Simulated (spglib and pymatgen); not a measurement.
Tl7Sb2 structure problem

Space group Im-3m (No. 229); a = b = c = 11.8753 Å, α = β = γ = 90.00°

```tsv
atom	site	symmetry	x	y	z
Tl	24h	m.m2	0.0000	0.3532	0.3532
Tl	16f	.3m	0.1697	0.1697	0.1697
Tl	2a	m-3m	0.0000	0.0000	0.0000
Sb	12e	4m.m	0.0000	0.0000	0.3027
```

**Question.** List the strongest reflections for neutron radiation (λ = 1.5401 Å).

**Answer.** Simulated powder pattern, neutron, λ = 1.5401 Å (kinematic, ideal powder, no thermal factors, coherent scattering alone; the 30 strongest lines at most, above 1 %, up to 2θ = 90°):

| 2θ (°) | d (Å) | I/Imax (%) | hkl |
|---|---|---|---|
| 23.67 | 3.755 | 2.1 | (310) |
| 31.94 | 2.799 | 100 | (330)+(411) |
| 41.61 | 2.168 | 2.7 | (521) |
| 44.43 | 2.037 | 2.2 | (433)+(530) |
| 45.79 | 1.979 | 25 | (600)+(442) |
| 52.18 | 1.751 | 2.4 | (631) |
| 53.39 | 1.714 | 4.5 | (444) |
| 55.76 | 1.647 | 1.4 | (640) |
| 56.92 | 1.616 | 57 | (633)+(721) |
| 63.58 | 1.462 | 18 | (741)+(554) |
| 64.65 | 1.440 | 1.2 | (820)+(644) |
| 66.76 | 1.400 | 20 | (660)+(822) |
| 71.92 | 1.311 | 2.6 | (910)+(833) |
| 72.93 | 1.296 | 1.6 | (842) |
| 74.93 | 1.266 | 1.3 | (664) |
| 75.93 | 1.252 | 31 | (930)+(851) |
| 77.91 | 1.225 | 3.4 | (763)+(932) |
| 79.87 | 1.200 | 4.2 | (853)+(941) |
| 81.82 | 1.176 | 7.7 | (772)+(10 1 1) |
| 83.77 | 1.153 | 2.8 | (943)+(950) |
| 84.74 | 1.143 | 7.1 | (666)+(10 2 2) |
| 87.63 | 1.112 | 14 | (774)+(855) |
| 89.56 | 1.093 | 3.0 | (961)+(10 3 3) |

Coordinates from mp-621624 of the Materials Project (computed, not measured). Worked out with spglib and pymatgen to 0.01 Å.
